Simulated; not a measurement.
# Convergence test for BiBrO (P4/nmm, 6 atoms in the cell)

```
BiBrO
1.0
    3.87991     0.00000     0.00000
    0.00000     3.87991     0.00000
    0.00000     0.00000     8.29191
Bi Br O
2 2 2
Direct
  0.00000   0.50000   0.85144
  0.50000   0.00000   0.14856
  0.50000   0.00000   0.66529
  0.00000   0.50000   0.33471
  0.00000   0.00000   0.00000
  0.50000   0.50000   0.00000
```

Method: HSE06, default PAW files made with PBE (plane waves).

The starting cell comes from a database of computed structures (which also holds hypothetical and non-ambient phases and stackings), without a prior relaxation at this level. Its lattice was rescaled by a random factor within 2.5 % of one. Spin-orbit coupling is off. The program's pressure includes its estimate of the finite-basis (Pulay) stress. Another mesh or the band path of this cell gives a smaller gap, so this value is not converged in the mesh.

Held fixed: basis.ecutwfc = 420 eV; hamiltonian.xc = hse06; hamiltonian.pseudopotentials = {kind: paw} (the program's default PAW files); scf.occupations.method = gaussian; scf.occupations.width = 0.05 eV.

ΔF is the free energy per atom less that of the last row (6 6 3).

```csv
kpoints.mp_grid.grid,ΔF (meV/atom),pressure (GPa),largest force (eV/Å),gap on the mesh (eV),k-points,rough core time (s)
3 3 2,7.2,2.87,0.242,3.159,6,40
4 4 2,1.42,2.85,0.217,3.269,12,50
5 5 3,0.21,2.85,0.203,3.174,12,100
6 6 3,0.00,2.85,0.201,3.218,20,200
```

Energy within 5 meV/atom of the last row: from kpoints.mp_grid.grid = 4 4 2 on; the one before it is off by 7.2 meV/atom.

The gap is read on the k-point mesh of the run and can differ from the gap over the whole zone at this level.

Keys are those of the program.
